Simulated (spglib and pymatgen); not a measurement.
Space group I4/mcm (No. 140); a = 8.141 Å, b = 8.141 Å, c = 6.425 Å, α = 90.00°, β = 90.00°, γ = 90.00°

| atom | site | symmetry | x | y | z |
|---|---|---|---|---|---|
| In | 4a | 422 | 0.0000 | 0.0000 | 0.2500 |
| Ga | 4b | -42m | 0.0000 | 0.5000 | 0.2500 |
| Se | 8h | m.2m | 0.3377 | 0.1623 | 0.0000 |

**Question.** List the spots of the zero-order Laue zone for the beam along [210].

**Answer.** one of each Friedel pair, out to 0.83 1/Å (kinematic intensities, thin crystal, no double diffraction; above 0.5 % of the strongest):

| hkl | g (1/Å) | d (Å) | I (%) |
|---|---|---|---|
| 002 | 0.311 | 3.213 | 0.7 |
| 1 -2 1 | 0.316 | 3.168 | 42 |
| 1 -2 -1 | 0.316 | 3.168 | 42 |
| 1 -2 3 | 0.542 | 1.846 | 17 |
| 1 -2 -3 | 0.542 | 1.846 | 17 |
| 2 -4 0 | 0.549 | 1.820 | 55 |
| 004 | 0.623 | 1.606 | 100 |
| 2 -4 2 | 0.631 | 1.584 | 16 |
| 2 -4 -2 | 0.631 | 1.584 | 16 |
| 1 -2 5 | 0.825 | 1.212 | 6.5 |
| 1 -2 -5 | 0.825 | 1.212 | 6.5 |
| 2 -4 4 | 0.830 | 1.204 | 24 |
| 2 -4 -4 | 0.830 | 1.204 | 24 |

The structure is the DFT-relaxed one (GGA, GGA+U or r2SCAN) of Materials Project entry mp-1095059. (spglib and pymatgen; tolerance 0.01 Å.)
